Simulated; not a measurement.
Job for the program: R-CAM-B3LYP/def2-TZVPP on C6H4F2 (SMILES Fc1cccc(F)c1).

Input for the program:
```yaml
crystal:
  periodic: [false, false, false]
  atoms:
    - {symbol: F, position_ang: [-0.61723504, 2.62695993, -0.04780196]}
    - {symbol: C, position_ang: [-0.29669199, 1.31844738, -0.02382728]}
    - {symbol: C, position_ang: [1.03836681, 0.95494708, -0.00153240]}
    - {symbol: C, position_ang: [1.35096332, -0.39929177, 0.02304043]}
    - {symbol: C, position_ang: [0.35196850, -1.36587364, 0.02524415]}
    - {symbol: C, position_ang: [-0.96618170, -0.94519389, 0.00228955]}
    - {symbol: F, position_ang: [-1.94696843, -1.86908798, 0.00407111]}
    - {symbol: C, position_ang: [-1.32438486, 0.39143382, -0.02258659]}
    - {symbol: H, position_ang: [1.80323552, 1.71802776, -0.00357123]}
    - {symbol: H, position_ang: [2.38808978, -0.70582463, 0.04072717]}
    - {symbol: H, position_ang: [0.57877369, -2.42205593, 0.04419436]}
    - {symbol: H, position_ang: [-2.35993557, 0.69751187, -0.04024731]}
basis:
  gaussian:
    orbitals: def2-TZVPP
hamiltonian:
  xc: {name: CAM-B3LYP}
scf: {lower_state_search: off}
```

Output:

```
WARN dft: RAYON_NUM_THREADS=6 ignored (pool sized by the plan → 6); use --threads N
Functional definition: CAM-B3LYP
these checks for a lower state are left out or cut short: stability, starts, cluster_reference, orbital_swaps, neighbouring_geometries, increment
integrals: 0.36 GiB planned
1628 factors; their error is unknown
integrals: 0.40 GiB planned
372 factors; integrals over basis functions are off by at most 1.3e-5 eV
mean field: 2.94 GiB planned
mean field evaluation 1: about -11714.3818 eV, gradient 5.4e1 eV
mean field evaluation 2: about -11716.1922 eV, gradient 4.5e1 eV
mean field evaluation 4: about -11720.6129 eV, gradient 3.2e0 eV
mean field evaluation 8: about -11720.6332 eV, gradient 5.9e-2 eV
mean field evaluation 16: about -11720.6375 eV, gradient 1.8e-4 eV
mean field -11720.63747226 eV, -430.7254825722 hartree, gradient 1.4e-6 eV, S^2 0.000000; 0 other end points of the search recorded, 0 dependent functions left out
reference -11720.63759400 eV, -430.7254870462 hartree; 29, 29 occupied and 275, 275 virtual orbitals, 1628 factors
Total energy: -11720.63759400 eV, -430.7254870462 hartree
Checks for a lower state left out: stability, starts, cluster_reference, orbital_swaps, neighbouring_geometries, increment
```

Self-consistency was reached.

Cost: about 18 core-seconds (a rough figure).
